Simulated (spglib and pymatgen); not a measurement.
Y$_{3}$Ni$_{19}$B$_{10}$ structure problem

The cell below is in an arbitrary setting: basis, origin, orientation and order of atoms are not standard.

```
Y3Ni19B10
1.0
    2.05411    -7.84321    11.97705
    7.57872    -2.86455    -3.17564
   -1.70137     0.19158     7.68998
B Ni Y
10 19 3
Direct
  0.85331   0.98742   0.85800
  0.71391   0.89102   0.66520
  0.30791   0.94732   0.20500
  0.85331   0.35182   0.85800
  0.25931   0.29552   0.31820
  0.25931   0.50392   0.31820
  0.28361   0.23682   0.76160
  0.30791   0.73892   0.20500
  0.28361   0.00602   0.76160
  0.71391   0.25542   0.66520
  0.41131   0.11582   0.75040
  0.98201   0.15282   0.30500
  0.98141   0.96832   0.92780
  0.01281   0.07432   0.66740
  0.58581   0.27452   0.59540
  0.58521   0.09002   0.21820
  0.98141   0.44072   0.92780
  0.98631   0.75632   0.03140
  0.58521   0.60942   0.21820
  0.78361   0.12142   0.76160
  0.35621   0.17202   0.36160
  0.21101   0.07082   0.16160
  0.21101   0.57202   0.16160
  0.55441   0.16852   0.85580
  0.15591   0.12702   0.77280
  0.58581   0.80212   0.59540
  0.58091   0.48652   0.49180
  0.35621   0.67082   0.36160
  0.98201   0.63342   0.30500
  0.89961   0.63062   0.78000
  0.28361   0.62142   0.76160
  0.66761   0.61222   0.74320
```

Determine the space group and list the independent atoms.

Monoclinic, point group 2/m, Pearson symbol mS64; the primitive cell holds 32 atoms. Sites, in one of the equivalent choices of origin:

Space group C2/m (No. 12); a = 13.1355 Å, b = 8.7021 Å, c = 5.7709 Å, α = 90.00°, β = 91.26°, γ = 90.00°

```csv
atom,site,symmetry,x,y,z
Y,2a,2/m,0.0000,0.0000,0.0000
Y,4i,m,0.3748,0.0000,0.6160
Ni,2c,2/m,0.5000,0.5000,0.5000
Ni,4i,m,0.3779,0.0000,0.1277
Ni,4i,m,0.1624,0.0000,0.7027
Ni,4i,m,0.1821,0.0000,0.2708
Ni,8j,1,0.2809,0.2362,0.3022
Ni,8j,1,0.1274,0.2494,0.0726
Ni,8j,1,0.0299,0.2597,0.6984
B,4g,2,0.0000,0.3846,0.0000
B,8j,1,0.2540,0.3958,0.0243
B,8j,1,0.1179,0.1822,0.4303
```

The structure is the DFT-relaxed one (GGA, GGA+U or r2SCAN) of Materials Project entry mp-1199550. (spglib and pymatgen; tolerance 0.01 Å.)
